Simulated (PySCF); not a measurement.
AlF, SMILES [Al][F] (connectivity only; charge and spin as stated), neutral, multiplicity 1.

Geometry optimised at PBE0-D3(BJ)/def2-TZVPD.

The numbers are results of M06-2X/def2-TZVPD (PySCF), not measurements.

total energy: -342.33745 hartree
point group: C∞v
highest occupied level: -8.11 eV
lowest empty level: -0.61 eV
orbital gap: 7.50 eV
dipole moment: 1.63 D
quadrupole, principal values (traceless, Buckingham form, about the centre of nuclear charge): -5.08, 2.54, 2.54 D·Å
mean static polarisability: 38.0 bohr³ (5.64 Å³)
polarisability, principal values: 34.8, 39.6, 39.6 bohr³
